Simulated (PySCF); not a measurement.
disilene anion (H4Si2), SMILES [SiH2]=[SiH2] (connectivity only; charge and spin as stated), charge -1, multiplicity 2.

Coordinates come from a PBE-D3(BJ)/def2-TZVPD optimisation. The multiplicity is an assumed one; other spin states were not compared.

Two levels are set side by side: PBE/def2-TZVPD (PySCF) and ωB97X/def2-TZVPD (PySCF). Same geometry, gas phase. Differences are taken from unrounded values.

```json
[
 {"quantity": "α-spin orbital gap (eV)", "ωB97X": "7.42", "PBE": "2.62", "PBE minus ωB97X": "-4.80"},
 {"quantity": "β-spin orbital gap (eV)", "ωB97X": "6.72", "PBE": "2.03", "PBE minus ωB97X": "-4.69"},
 {"quantity": "mean polarisability (bohr³)", "ωB97X": "119.8", "PBE": "120.8", "PBE minus ωB97X": "1.0"}
]
```

Rough cost on one machine, each run with all the roots and properties that it gave: ωB97X against PBE within a factor of 2.
